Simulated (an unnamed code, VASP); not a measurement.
**Cross-check of AgHgBr3 between VASP and the unnamed code**

One calculation is typed for both programs; each brings its own data sets and cutoff. How far apart do they land? The cell is invented: As first built, before any earlier steps moved the atoms (in the runner's words): it takes the CsHgBr3 structure with some of its atoms replaced by other elements, volume scaled by an estimate. It may not be a known or stable phase. The cell is taken from a series of VASP runs on this material, whose earlier steps may have relaxed, scaled or displaced it; both programs get it as it stands.

Main program and level: unnamed code; plane waves, with VASP 6.6.1 beside it; relaxation of cell and atoms at PBEsol with D3(BJ) and zone-centre phonons at PBEsol with D3(BJ).

**1. The structure**

The structure is cubic, space group Pm-3m (No. 221). The conventional cell has a = 5.371 Å, b = 5.371 Å, c = 5.371 Å, α = 90.00°, β = 90.00°, γ = 90.00°. Hg has 6 Br at 2.69 Å nearest. Nearest to Ag lie 12 Br at 3.80 Å. Nearest to Br lie 2 Hg at 2.69 Å. As first built, before any earlier steps moved the atoms (in the runner's words): sites of the CsHgBr3 structure (space group 221) filled with other elements, volume scaled by an estimate. Farther neighbours and most contacts between anions are not listed.

Structure file:

```cif
data_structure
_symmetry_space_group_name_H-M 'P 1'
_symmetry_Int_Tables_number 1
_cell_length_a 5.3710
_cell_length_b 5.3710
_cell_length_c 5.3710
_cell_angle_alpha 90.000
_cell_angle_beta 90.000
_cell_angle_gamma 90.000
_cell_volume 154.94
loop_
_atom_site_label
_atom_site_type_symbol
_atom_site_fract_x
_atom_site_fract_y
_atom_site_fract_z
_atom_site_occupancy
Hg1 Hg 0.50000 0.50000 0.50000 1
Ag2 Ag 0.00000 0.00000 0.00000 1
Br3 Br 0.00000 0.50000 0.50000 1
Br4 Br 0.50000 0.00000 0.50000 1
Br5 Br 0.50000 0.50000 0.00000 1
```

**2. VASP: relaxation of cell and atoms, PBEsol with D3(BJ)**

The relaxed volume is the usual yardstick between codes: its relative difference is about their pressure difference at one cell divided by the bulk modulus.

Lines of VASP's logs that name or quote its potential files are left out.

Contents of INCAR:

```
SYSTEM = AgHgBr3
PREC = Accurate
ENCUT = 400
EDIFF = 1E-06
NELM = 100
ISMEAR = -1
SIGMA = 0.05
LREAL = .FALSE.
ALGO = Normal
GGA = PS
IVDW = 12
NBANDS = 28
LORBIT = 11
LWAVE = .FALSE.
LCHARG = .FALSE.
KPAR = 2
IBRION = 2
NSW = 60
ISIF = 3
EDIFFG = -0.01
```

Contents of POSCAR:

```
AgHgBr3
1.0
    5.3709826134      0.0000000000      0.0000000000
    0.0000000000      5.3709826134      0.0000000000
    0.0000000000      0.0000000000      5.3709826134
Hg Ag Br
1 1 3
Direct
    0.5000000000      0.5000000000      0.5000000000
    0.0000000000      0.0000000000      0.0000000000
    0.0000000000      0.5000000000      0.5000000000
    0.5000000000      0.0000000000      0.5000000000
    0.5000000000      0.5000000000      0.0000000000
```

Contents of KPOINTS:

```
Automatic mesh
0
Gamma
4 4 4
0 0 0
```

PAW data sets: Hg, Ag and Br (PBE family, release 64).

The run is started by

```console
mpirun -np 2 vasp_std
```

Numbers of over 12 decimals in the logs are rounded to 6 here.

The log of the run:

```text
[banner, memory and clock lines left out]
running    2 mpi-ranks, on    1 nodes
 distrk:  each k-point on    1 cores,    2 groups
 distr:  one band on    1 cores,    1 groups

 POSCAR found type information on POSCAR HgAgBr
 POSCAR found :  3 types and       5 ions
|                                                                             |
|               ----> ADVICE to this user running VASP <----                  |
|                                                                             |
|     You enforced a specific xc type in the INCAR file but a different       |
|     [... a line on the potential file left out ...]
|     I HOPE YOU KNOW WHAT YOU ARE DOING!                                     |
|                                                                             |

 LDA part: xc-table for (Slater+PW92), standard interpolation
 POSCAR, INCAR and KPOINTS ok, starting setup
 FFT: planning ... GRIDC
 FFT: planning ... GRID_SOFT
 FFT: planning ... GRID
 WAVECAR not read
 entering main loop
       N       E                     dE             d eps       ncg     rms          rms(c)
DAV:   1     0.265365095665E+03    0.26537E+03   -0.17091E+04   568   0.110E+03
DAV:   2     0.749391269708E+01   -0.25787E+03   -0.24967E+03   696   0.265E+02
DAV:   3    -0.995443930431E+01   -0.17448E+02   -0.17287E+02   664   0.687E+01
DAV:   4    -0.101401759280E+02   -0.18574E+00   -0.18554E+00   668   0.770E+00
DAV:   5    -0.101420362270E+02   -0.18603E-02   -0.18599E-02   640   0.751E-01    0.123E+01
DAV:   6    -0.918283302509E+01    0.95920E+00   -0.16018E+00   640   0.154E+01    0.914E+00
DAV:   7    -0.909931036980E+01    0.83523E-01   -0.11587E+00   620   0.689E+00    0.343E+00
DAV:   8    -0.908514983317E+01    0.14161E-01   -0.22856E-01   588   0.443E+00    0.606E-01
DAV:   9    -0.908190338436E+01    0.32464E-02   -0.22727E-02   608   0.164E+00    0.221E-01
DAV:  10    -0.908219864954E+01   -0.29527E-03   -0.24902E-03   604   0.291E-01    0.930E-02
DAV:  11    -0.908234961001E+01   -0.15096E-03   -0.17514E-03   636   0.377E-01    0.757E-02
DAV:  12    -0.908223818378E+01    0.11143E-03   -0.36744E-04   616   0.165E-01    0.325E-02
DAV:  13    -0.908223804725E+01    0.13653E-06   -0.41394E-05   616   0.381E-02    0.863E-03
DAV:  14    -0.908223766740E+01    0.37985E-06   -0.26045E-06   544   0.132E-02
   1 F= -.10301655E+02 E0= -.10296064E+02  d E =-.103017E+02
 curvature:   0.00 expect dE= 0.000E+00 dE for cont linesearch  0.000E+00
 trial: gam= 0.00000 g(F)=  0.000E+00 g(S)=  0.894E-03 ort = 0.000E+00 (trialstep = 0.100E+01)
 search vector abs. value=  0.894E-03
 bond charge predicted
       N       E                     dE             d eps       ncg     rms          rms(c)
DAV:   1    -0.908910621934E+01   -0.68682E-02   -0.20858E-01   600   0.358E+00    0.722E-01
DAV:   2    -0.907973215266E+01    0.93741E-02   -0.24220E-02   576   0.137E+00    0.238E-01
DAV:   3    -0.907888550244E+01    0.84665E-03   -0.29161E-03   608   0.350E-01    0.231E-01
DAV:   4    -0.907883164833E+01    0.53854E-04   -0.17305E-04   564   0.967E-02    0.294E-02
DAV:   5    -0.907882205677E+01    0.95916E-05   -0.81937E-05   600   0.847E-02    0.197E-02
DAV:   6    -0.907882327053E+01   -0.12138E-05   -0.61898E-06   540   0.151E-02    0.866E-03
DAV:   7    -0.907882315795E+01    0.11258E-06   -0.11541E-06   280   0.109E-02
   2 F= -.10302183E+02 E0= -.10296400E+02  d E =-.527814E-03
 trial-energy change:   -0.000528  1 .order   -0.000493   -0.000894   -0.000093
 step:   1.0902(harm=  1.1155)  dis= 0.00000  next Energy=   -10.302187 (dE=-0.532E-03)
 reached required accuracy - stopping structural energy minimisation
```

OUTCAR, selected parts (step 2):

```text
ion  position               nearest neighbor table
   1  0.500  0.500  0.500-   3 2.69   4 2.69   5 2.69   5 2.69   4 2.69   3 2.69
   2  0.000  0.000  0.000-
   3  0.000  0.500  0.500-   1 2.69   1 2.69
   4  0.500  0.000  0.500-   1 2.69   1 2.69
   5  0.500  0.500  0.000-   1 2.69   1 2.69

  LATTYP: Found a simple cubic cell.
 ALAT       =     5.3709826134

 Subroutine GETGRP returns: Found 48 space group operations
 (whereof 48 operations were pure point group operations)

The static configuration has the point symmetry O_h .

 Found     10 irreducible k-points:

   k-points           NKPTS =     10   k-points in BZ     NKDIM =     10   number of bands    NBANDS=     28

   dimension x,y,z NGX =    36 NGY =   36 NGZ =   36
   dimension x,y,z NGXF=    72 NGYF=   72 NGZF=   72

   ENCUT  =  400.0 eV  29.40 Ry    5.42 a.u.   8.76  8.76  8.76*2*pi/ulx,y,z

   NELECT =      44.0000    total number of electrons

 k-points in reciprocal lattice and weights: Automatic mesh
   0.00000000  0.00000000  0.00000000       0.016
   0.25000000  0.00000000  0.00000000       0.094
   0.50000000  0.00000000  0.00000000       0.047
   0.25000000  0.25000000  0.00000000       0.188
   0.50000000  0.25000000  0.00000000       0.188
   0.50000000  0.50000000  0.00000000       0.047
   0.25000000  0.25000000  0.25000000       0.125
   0.50000000  0.25000000  0.25000000       0.188
   0.50000000  0.50000000  0.25000000       0.094
   0.50000000  0.50000000  0.50000000       0.016

 Edisp (eV)   -1.21942

 average (electrostatic) potential at core
       1 -41.6358       2 -76.7566       3 -64.0588       4 -64.0588       5 -64.0588

 E-fermi :   1.1685

 k-point     1 :       0.0000    0.0000    0.0000
  band No.  band energies     occupation
    ...
     20      -0.5029      2.00000
     21      -0.5029      2.00000
     22      -0.5029      2.00000
     23      -0.4715      2.00000
     24       1.0645      1.77776
     25       7.5749      0.00000
     26       7.5749      0.00000
     27       7.9426      0.00000
     28       7.9426      0.00000

 k-point     2 :       0.2500    0.0000    0.0000
  band No.  band energies     occupation
    ...
     18      -0.6678      2.00000
     19      -0.6678      2.00000
     20      -0.6518      2.00000
     21      -0.4863      2.00000
     22      -0.4863      2.00000
     23       1.3032      0.12655
     24       2.0036      0.00000
     25       6.0217      0.00000
     26       7.2208      0.00000
     27       7.2208      0.00000
    ...

 k-point     3 :       0.5000    0.0000    0.0000
  band No.  band energies     occupation
    ...
     18      -0.7610      2.00000
     19      -0.7610      2.00000
     20      -0.6604      2.00000
     21      -0.4200      2.00000
     22      -0.4200      2.00000
     23       2.5481      0.00000
     24       3.6007      0.00000
     25       4.8807      0.00000
     26       6.8438      0.00000
     27       6.8438      0.00000
    ...

 Edisp (eV)   -1.22336

  Total      -0.01820    -0.01820    -0.01820     0.00000    -0.00000     0.00000
  in kB      -0.18913    -0.18913    -0.18913     0.00000    -0.00000     0.00000
  external pressure =       -0.19 kB  Pullay stress =        0.00 kB

  energy-cutoff  :      400.00
  volume of cell :      154.15
      direct lattice vectors                 reciprocal lattice vectors
     5.361873319 -0.000000000  0.000000000     0.186501982  0.000000000 -0.000000000
    -0.000000000  5.361873319  0.000000000     0.000000000  0.186501982  0.000000000
     0.000000000 -0.000000000  5.361873319    -0.000000000 -0.000000000  0.186501982

 POSITION                                       TOTAL-FORCE (eV/Angst)
 -----------------------------------------------------------------------------------
      2.68094      2.68094      2.68094        -0.000000     -0.000000      0.000000
      0.00000      0.00000      0.00000         0.000000      0.000000      0.000000
     -0.00000      2.68094      2.68094        -0.000000      0.000000      0.000000
      2.68094     -0.00000      2.68094         0.000000      0.000000      0.000000
      2.68094      2.68094      0.00000         0.000000      0.000000      0.000000
 -----------------------------------------------------------------------------------
    total drift:                                0.000000      0.000000      0.000000

  FREE ENERGIE OF THE ION-ELECTRON SYSTEM (eV)
  ---------------------------------------------------
  free  energy   TOTEN  =       -10.3021832006 eV

  energy  without entropy=      -10.2906176127  energy(sigma->0) =      -10.29640041

 reached required accuracy - stopping structural energy minimisation

 total charge
# of ion       s       p       d       tot
------------------------------------------
    1        0.642   0.370   9.438  10.450
    2        0.095   0.027   9.401   9.523
    3        1.615   3.186   0.019   4.819
    4        1.615   3.186   0.019   4.819
    5        1.615   3.186   0.019   4.819
--------------------------------------------------
tot          5.580   9.954  18.896  34.431

[... 3 further parts left out ...]
```

CONTCAR:

```
AgHgBr3
   1.00000000000000
     5.3618733194068726   -0.0000000000000000    0.0000000000000000
    -0.0000000000000000    5.3618733194068726    0.0000000000000000
     0.0000000000000000   -0.0000000000000000    5.3618733194068726
  Hg              Ag              Br
     1     1     3
Direct
     0.5000000000000000    0.5000000000000000    0.5000000000000000
     0.0000000000000000    0.0000000000000000    0.0000000000000000
     0.0000000000000000    0.5000000000000000    0.5000000000000000
     0.5000000000000000    0.0000000000000000    0.5000000000000000
     0.5000000000000000    0.5000000000000000    0.0000000000000000
```

**3. The unnamed code: relaxation of cell and atoms, PBEsol with D3(BJ)**

The unnamed code runs on its default PAW (the set named soft_2) files.

The same cell, functional, mesh and smearing now go to the unnamed code, which takes its cutoff from its data sets.

Contents of input.yaml:

```yaml
crystal:
  lattice:
    - [5.3709826134, 0.0, 0.0]
    - [0.0, 5.3709826134, 0.0]
    - [0.0, 0.0, 5.3709826134]
  atoms:
    - { symbol: Hg, position: [0.5, 0.5, 0.5] }
    - { symbol: Ag, position: [0.0, 0.0, 0.0] }
    - { symbol: Br, position: [0.0, 0.5, 0.5] }
    - { symbol: Br, position: [0.5, 0.0, 0.5] }
    - { symbol: Br, position: [0.5, 0.5, 0.0] }
hamiltonian:
  xc: pbesol
  pseudopotentials: { kind: paw }
  dispersion: d3bj
kpoints:
  mp_grid: { grid: [4, 4, 4] }
scf:
  occupations: { method: fermi_dirac, width: 0.05 }
relax:
  f_tol: 0.01
  max_steps: 60
  cell: { stress_tol: 0.05 }
output:
  forces: true
  stress: true
```

The run is started by

```console
dft run input.yaml --threads 4 --pin off --max-ram 9216MiB --backend cpu --events-out ev --progress --plain --runs-dir out
```

The log of the run:

```text
Engine: dft, x86_64-unknown-linux-gnu
Pseudopotentials: kind: paw
Pseudopotential: Hg, paw, valence charge 20, recommended cutoff 420 eV (normal), Hg.paw
Pseudopotential: Ag, paw, valence charge 19, recommended cutoff 420 eV (normal), Ag.paw
Pseudopotential: Br, paw, valence charge 7, recommended cutoff 420 eV (normal), Br.paw
Functional definition: PBEsol
  exchange = pbesol_x
  correlation = pbesol_c
Crystal: 5 atoms, lattice volume = 154.939 Å³
Basis set: ecut = 420 eV, 2969 PW (Γ), exchange–correlation on 72×72×72 points (8 copies of the dense FFT grid, shifted against one another)
Bands: 36, of which v1, the nominal top of the filled ones, is band 30 counted from 1 (29 counted from 0)
Symmetry: 48 space group operations
Space group: Pm-3m (ITA 221), of the structure as read, at distance tolerance 5.4e-5 Å
k-points: 10 of 64
Non-local potential: Hg, projectors of the file, l = 0: 3, l = 1: 2, l = 2: 2, l = 3: 1
Non-local potential: Ag, projectors of the file, l = 0: 3, l = 1: 2, l = 2: 2, l = 3: 1
Non-local potential: Br, projectors of the file, l = 0: 2, l = 1: 2, l = 2: 2
PAW form: soft (Blöchl's): semilocal exchange-correlation on the pseudo side does not see the compensation charge
PAW frozen core: Hg, regenerated for the run's functional, and the local potential with it (the file was generated under x = pbe(κ = 0.804, μ = 0.219515), c = pbe(β = 0.066725))
PAW frozen core: Ag, regenerated for the run's functional, and the local potential with it (the file was generated under x = pbe(κ = 0.804, μ = 0.219515), c = pbe(β = 0.066725))
PAW frozen core: Br, regenerated for the run's functional, and the local potential with it (the file was generated under x = pbe(κ = 0.804, μ = 0.219515), c = pbe(β = 0.066725))
PAW one-centre angular grid: Hg, 590 points (default); XC on 64 Gauss nodes
PAW one-centre angular grid: Ag, 590 points (default); XC on 64 Gauss nodes
PAW one-centre angular grid: Br, 110 points (default); XC on 64 Gauss nodes
Initial density: superposition of atomic densities (neutral atoms: chi_scale 0, normalization atom), corrected by the library's trained network
Initial wavefunctions: pseudopotential atomic-orbital guess
Functional: x = pbesol(κ = 0.804, μ = 0.123457), c = pbesol(β = 0.046)
SCF iter   1: F=—  HF=-29400.608009 eV  |F-HF|=—  |Δ(HF+E_count)|=         —  Δρ=2.84e-3  dr2=1.53e-2  ethr=1.77e-3  ⟨swp⟩=7.1  Hψ=1597  notcnv=0
preconditioner: auto → LDOS  [insulator: Δε(μ)=0.200 eV  Ē_g=9.492 eV  σ=0.050 eV  W_gap=0.72  n_scr=26 (ndim 8)  ℏωp=19.8 eV  f_vac=0.054  D(μ)=1.41/eV (n_scr^D=6)  ε∞_Penn≈5.3  β→1.0]
SCF iter   2: F=—  HF=-29400.614118 eV  |F-HF|=—  |Δ(HF+E_count)|=   6.11e-3  Δρ=4.12e-3  dr2=2.21e-2  ethr=2.56e-5  ⟨swp⟩=2.8  Hψ=889  notcnv=0  defer=7
SCF iter   3: F=—  HF=-29400.607184 eV  |F-HF|=—  |Δ(HF+E_count)|=   6.93e-3  Δρ=1.03e-3  dr2=1.35e-3  ethr=2.56e-5  ⟨swp⟩=2.2  Hψ=684  notcnv=0  defer=7
SCF iter   4: F=—  HF=-29400.606761 eV  |F-HF|=—  |Δ(HF+E_count)|=   4.23e-4  Δρ=1.70e-4  dr2=6.10e-5  ethr=2.26e-6  ⟨swp⟩=2.0  Hψ=663  notcnv=0  defer=5
SCF iter   5: F=—  HF=-29400.606759 eV  |F-HF|=—  |Δ(HF+E_count)|=   1.17e-6  Δρ=6.93e-5  dr2=7.52e-6  ethr=1.02e-7  ⟨swp⟩=2.0  Hψ=568  notcnv=0  defer=5
SCF iter   6: F=—  HF=-29400.606757 eV  |F-HF|=—  |Δ(HF+E_count)|=   2.43e-6  Δρ=9.78e-6  dr2=2.16e-7  ethr=1.25e-8  ⟨swp⟩=2.0  Hψ=587  notcnv=0  defer=5
SCF iter   7: F=-29400.606757 eV  HF=-29400.606757 eV  |F-HF|=5.89e-9  |Δ(HF+E_count)|=   7.88e-8  Δρ=2.06e-6  dr2=7.27e-9  ethr=1.67e-10  ⟨swp⟩=5.0  Hψ=1395  notcnv=0
SCF 1 converged in 7 iterations: F = -29400.606757 eV  dr2 = 7.27e-9
  greatest PAW one-centre occupation: 1.000 electrons in one spin orbital (limit 2), on the Ag atom at site 1 (counted from 0), in its partial waves of l = 0
relax step   1: F+E_penalty+E_count = -29400.60675686 eV  Δ(F+E_penalty+E_count) = +0.000e0 eV  max|allowed force component| = 4.862e-29 eV/Å  Δτ_max = 0.0000 Å  P = -0.309 GPa  Ω = 154.939 Å³  (7 SCF iters, dr2 threshold 1.00e-7 eV, accepted)
[...]
relax step   2: F+E_penalty+E_count = -29400.60832130 eV  Δ(F+E_penalty+E_count) = -1.564e-3 eV  max|allowed force component| = 9.920e-30 eV/Å  Δτ_max = 0.0000 Å  P = -0.073 GPa  Ω = 153.773 Å³  energy of the carried Pulay correction = +1.704e-4 eV  (5 SCF iters, dr2 threshold 2.38e-7 eV, accepted)
[...]
relax step   3: F+E_penalty+E_count = -29400.60845632 eV  Δ(F+E_penalty+E_count) = -1.350e-4 eV  max|allowed force component| = 2.735e-29 eV/Å  Δτ_max = 0.0000 Å  P = +0.000 GPa  Ω = 153.413 Å³  energy of the carried Pulay correction = +2.233e-4 eV  (5 SCF iters, dr2 threshold 1.35e-8 eV, accepted)
[...]
relax step   4: F+E_penalty+E_count = -29400.60822415 eV  Δ(F+E_penalty+E_count) = +2.322e-4 eV  max|allowed force component| = 5.417e-29 eV/Å  Δτ_max = 0.0000 Å  P = +0.002 GPa  Ω = 153.413 Å³  stress off target by 1.70e-3 GPa  SCF on the basis re-selected at this cell (its energy is not comparable with the rows above)  (5 SCF iters)
basis re-selected at this cell: Δ(F+E_penalty+E_count) = +2.322e-4 eV, ΔP = +0.001 GPa vs the last step (what re-selecting the basis moved, of the pressure what is left beyond the Pulay correction that the steps carried, after the strain that the cell walked since its last selection, with what the two solves' SCF thresholds leave and, on support functions, any second-order correction that the steps lacked; it is no m [...]
SCF converged after 5 iterations
Free energy (F): -29400.608224 eV
Harris-Foulkes:  -29400.608224 eV  (|F-HF|=1.46e-11)
Internal energy: -29400.596378 eV  (E = F + TS)
E sigma→0 (E₀):  -29400.602301 eV
Entropy (-TS):   -0.011846 eV (-2.369 meV/atom)
Fermi energy:    5.336853 eV
--- Per-component energies (eV) ---
  E_band       = -1027.666010
  E_kinetic    = 1529.829247
  E_local      = -8019.918334  (includes V_loc(G=0)·N_el)
  E_nonlocal   = 378.261232
  E_hartree    = 3390.115289
  E_xc         = -1180.891014
  E_vxc        = -799.165285  (∫ρ·V_xc dr)
  E_paw        = -20249.182146  (= ΣΔE_a)
  E_vpaw       = -896.904267  (= ΣTr[D̂ρ^β])
  E_aug_tail   = 0.001092  (compensation charges beyond the density's cutoff)
  E_ewald      = -5248.512472
  E_disp       = -1.227474  (pairwise vdW)
  E_core_change = 0.928201  (= ΣΔE_core)
  E_smearing   = -0.011846  (= −TS)
  E_closure    = 0.000000  (closes the sum)
  Σ components = -29400.608224   (vs F -29400.608224, Δ=0.00e0)
--- Forces (eV/Å), atoms counted from 1 ---
  atom   1  Hg    -0.00000000     0.00000000     0.00000000
  atom   2  Ag    -0.00000000    -0.00000000     0.00000000
  atom   3  Br    -0.00000000     0.00000000     0.00000000
  atom   4  Br    -0.00000000     0.00000000    -0.00000000
  atom   5  Br    -0.00000000    -0.00000000    -0.00000000
  max |Σ_I F_I| component: 7.47e-29 eV/Å
--- Stress (GPa, compression-positive) ---
        0.001704      -0.000000      -0.000000
       -0.000000       0.001704       0.000000
       -0.000000       0.000000       0.001704
  P = ⅓ Tr σ = 0.0017 GPa (0.017 kbar)
--- Relaxed structure (3 steps of the walk, 3 accepted, 1 SCFs on fresh bases) ---
  F+E_penalty+E_count = -29400.60822415 eV   max|allowed force component| = 5.417e-29 eV/Å   (the final SCF, on the basis selected at the relaxed cell)
  cell:  # Å, volume = 153.4135 Å³
    - [5.353295, 0, 0]
    - [0.0, 5.353295, 0.0]
    - [0, 0.0, 5.353295]
  atoms:
    - { symbol: Hg, position: [0.500000, 0.500000, 0.500000] }
    - { symbol: Ag, position: [0, 0, 0] }
    - { symbol: Br, position: [0, 0.500000, 0.500000] }
    - { symbol: Br, position: [0.500000, 0, 0.500000] }
    - { symbol: Br, position: [0.500000, 0.500000, 0] }
```

It took 2.8 s on 4 threads of Intel Xeon Platinum 8488C (Sapphire Rapids), shared host; peak memory 0.55 GiB; 9.3 s of CPU time.

(Continued in part 2 of 2.)

[Lines on the potential files, build, host, timing and source positions are cut from VASP's logs without a mark.]

[Logs are printed without paths, hosts, clocks, repeated set-up lines and the standing remarks that a program may print on its own settings, such as how far it seeks lower states.]

[Hosts, paths, dates, database ids (printed as entryN), source tags and the programs' standing remarks are cut or masked in the printed files.]
